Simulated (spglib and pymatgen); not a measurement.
Film: K2SnHgTe4, I-42m (No. 121), a = b = 8.7871 Å, c = 7.4717 Å, α = β = γ = 90.00°.

Substrate: Pt, Fm-3m (No. 225), a = b = c = 3.9432 Å, α = β = γ = 90.00°; face (111).

Question: Find a small coincidence cell for low-index faces of K2SnHgTe4 on Pt (111), and its misfit.

Answer: This is not unique; one that fits is lattice matching after Zur and McGill, cells up to 250 Å², about 3 % in length and 1 % in angle, strain as put on the film; geometry alone, chemistry at the interface ignored.

| film face | film meshes | substrate meshes | area (Å²) | side 1 (Å) | side 2 (Å) | angle (°) | strain 1 (%) | strain 2 (%) |
|---|---|---|---|---|---|---|---|---|
| (001) | 3 | 35 | 235.6 | 12.78 | 19.52 | 70.9 | +2.8 | -0.7 |
| (100) | none | – | – | – | – | – | – | – |
| (110) | 2 | 14 | 94.3 | 7.38 | 12.78 | 90.0 | -1.3 | +2.8 |
| (101) | 3 | 23 | 154.9 | 7.38 | 21.05 | 85.7 | +1.8 | +0.1 |

Pt: The structure is the DFT-relaxed one (GGA, GGA+U or r2SCAN) of Materials Project entry mp-126.

Structure: Materials Project mp-1223855, relaxed with DFT. Worked out with spglib and pymatgen to 0.01 Å.
